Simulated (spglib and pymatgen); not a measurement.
Total pair distribution g(r) of the ideal crystal, all pairs weighted alike, broadened by a Gaussian of σ = 0.08 Å:

(r (Å), g(r)): (2.3, 0.00); (2.4, 0.22); (2.5, 2.60); (2.6, 6.37); (2.7, 3.28); (2.8, 0.46); (2.9, 1.35); (3.0, 3.55); (3.1, 1.97); (3.2, 0.23); (3.3, 0.01); (3.4, 0.00); (3.5, 0.00); (3.6, 0.00); (3.7, 0.00); (3.8, 0.00); (3.9, 0.00); (4.0, 0.02); (4.1, 0.45); (4.2, 2.63); (4.3, 3.23); (4.4, 0.83); (4.5, 0.04); (4.6, 0.00); (4.7, 0.00); (4.8, 0.23); (4.9, 2.40); (5.0, 5.26); (5.1, 2.88); (5.2, 1.76); (5.3, 1.00); (5.4, 0.14); (5.5, 0.00); (5.6, 0.00); (5.7, 0.00); (5.8, 0.01); (5.9, 0.24); (6.0, 0.83)

Task: To which candidate does the pair distribution belong?
A) VO2, Pnnm (No. 58), a = 4.4787 Å, b = 4.5295 Å, c = 3.0375 Å, α = β = γ = 90.00°
B) VOs, Pm-3m (No. 221), a = b = c = 3.0166 Å, α = β = γ = 90.00°
C) VSi2, P6₂22 (No. 180), a = b = 4.5348 Å, c = 6.3189 Å, α = β = 90.00°, γ = 120.00°
D) V3Ge, Pm-3n (No. 223), a = b = c = 4.7402 Å, α = β = γ = 90.00°

Result: B, VOs, Pm-3m (No. 221), a = b = c = 3.0166 Å, α = β = γ = 90.00°

Other candidates: VSi2, DFT-relaxed, Materials Project mp-10711; VO2, DFT-relaxed, Materials Project mp-547074; V3Ge, DFT-relaxed, Materials Project mp-1221.

Structure: Materials Project mp-12778, relaxed with DFT. (spglib and pymatgen; tolerance 0.01 Å.)
